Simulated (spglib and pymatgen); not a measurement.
Nd₂Si₄RuRh₃ in P-4m2

Space group P-4m2 (No. 115); a = b = 4.1404 Å, c = 10.1151 Å, α = β = γ = 90.00°

```csv
atom,site,symmetry,x,y,z
Nd,2g,2mm.,0.0000,0.5000,0.2472
Si,2g,2mm.,0.5000,0.0000,0.1190
Si,2g,2mm.,0.5000,0.0000,0.3759
Ru,1b,-4m2,0.5000,0.5000,0.0000
Rh,1d,-4m2,0.0000,0.0000,0.5000
Rh,1a,-4m2,0.0000,0.0000,0.0000
Rh,1c,-4m2,0.5000,0.5000,0.5000
```

All Si atoms are moved by 0.15 Å along [111], the rest is kept.

Q: Which space group has the crystal after this change?

A: Triclinic, point group 1 (order 1, from 8), Pearson symbol aP10. Sites in one of the equivalent settings:

Space group P1 (No. 1); a = 4.140 Å, b = 4.140 Å, c = 10.115 Å, α = 90.00°, β = 90.00°, γ = 90.00°

| atom | site | symmetry | x | y | z |
|---|---|---|---|---|---|
| Nd | 1a | 1 | 0.5000 | 0.0000 | 0.7528 |
| Nd | 1a | 1 | 0.0000 | 0.5000 | 0.2472 |
| Si | 1a | 1 | 0.0128 | 0.5128 | 0.8939 |
| Si | 1a | 1 | 0.5128 | 0.0128 | 0.1318 |
| Si | 1a | 1 | 0.5128 | 0.0128 | 0.3888 |
| Si | 1a | 1 | 0.0128 | 0.5128 | 0.6369 |
| Ru | 1a | 1 | 0.5000 | 0.5000 | 0.0000 |
| Rh | 1a | 1 | 0.0000 | 0.0000 | 0.5000 |
| Rh | 1a | 1 | 0.0000 | 0.0000 | 0.0000 |
| Rh | 1a | 1 | 0.5000 | 0.5000 | 0.5000 |

Structure: Materials Project mp-1220300, relaxed with DFT. By spglib and pymatgen, symprec 0.01 Å.
